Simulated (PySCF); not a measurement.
trifluoroiodomethane (CF3I), SMILES FC(F)(I)F. Atoms are numbered in the order given.

```xyz
5

F      1.0728    -0.6194    -1.6433
C      0.0000     0.0000    -1.1914
F      0.0000     1.2387    -1.6433
F     -1.0728    -0.6194    -1.6433
I      0.0000     0.0000     0.9720
```

The structure is a stationary point at PBE0-D3(BJ)/def2-SVP. The def2 effective core potentials stand for the cores of I; spin–orbit coupling is left out.

These are ωB97X/def2-TZVP run with PySCF values and carry that method's errors.

ESP charges are fitted to the potential on shells at 1.4 to 2.0 van der Waals radii. Atomic charges (e):

```
atom  Mulliken  ESP fit  Löwdin
----  --------  -------  ------
F1       -0.14        ?    0.22
C2        0.38        ?   -0.97
F3       -0.14        ?    0.22
F4       -0.14        ?    0.22
I5        0.03        ?    0.31
```

Problem. Fill in the missing entries. (An estimate is asked for; the answer gives what the named calculation found.)

Solution. 
- F1, ESP fit: 0.00
- C2, ESP fit: -0.03
- F3, ESP fit: -0.01
- F4, ESP fit: 0.00
- I5, ESP fit: 0.05

Computed Mayer and Wiberg (Löwdin basis) orders of the bonds:
```tsv
bond	Mayer	Wiberg
F1–C2	1.15	1.85
C2–F3	1.15	1.85
C2–F4	1.15	1.85
C2–I5	1.08	1.42
```
